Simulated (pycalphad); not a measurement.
Source of the numbers: pycalphad with the COST 507 light-alloy database (1999); pressure 1 atm. These are 1990s assessments: newer ones move some temperatures and phases. The system is extrapolated from its subsystems; higher-order compounds may be missing. Amounts are mole fractions of atoms.

### Question
Give the equilibrium state of Al-10.5Fe-4.49Cu (at.%) at 1100 K.

### Answer
liquid, fraction 0.615, with 2.1 Fe, 7.3 Cu at.%; AL13FE4, fraction 0.385, with 24.0 Fe, no Cu at.%.

### Question
Give the equilibrium state of Al-10.5Fe-4.49Cu (at.%) at 500 K.

### Answer
AL13FE4, fraction 0.446, with 23.5 Fe, no Cu at.%; fcc, fraction 0.419, with <0.01 Fe, 0.07 Cu at.%; ALCU_THETA, fraction 0.134, with no Fe, 33.3 Cu at.%.

Database names, with the compositions (at.%) that they take in these runs: AL13FE4: Al 76 Fe 24; ALCU_THETA: Al 67 Cu 32. An entry "none" or "no" means that the model of the phase leaves that element out.
